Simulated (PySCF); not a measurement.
# Worked example: oscillator strength and radiative lifetime

Al(Cl)(H)(SH) (AlClH2S), SMILES [SH][AlH][Cl].

Geometry: PBE0-D3(BJ)/def2-TZVP. Other conformers were not sampled.

TDA-ωB97X/def2-SVPD in PySCF puts the first singlet state with f over 0.02 at 6.43 eV (vertical), with the transition dipole (0.311, 0.583, 0.000) in atomic units.

Find the oscillator strength, the wavelength and the radiative lifetime that this transition would have in vacuum if emission retraced absorption.


|μ|² = 0.4366 au, so |μ| = 1.68 D. ΔE = 6.43/27.211 = 0.2363 hartree. f = (2/3) ΔE |μ|² = 0.069 (the program prints 0.069).
λ = 1239.84/6.43 = 193 nm; ν = 51861 cm⁻¹.
Einstein's coefficient A = 0.6670 ν² f s⁻¹ (ν in cm⁻¹) = 1.2e8 s⁻¹, so τ = 1/A = 8.1 ns. This state is S1. The figure is the radiative limit of this one transition; relaxation, internal conversion, crossing to triplets and a medium change what is measured.
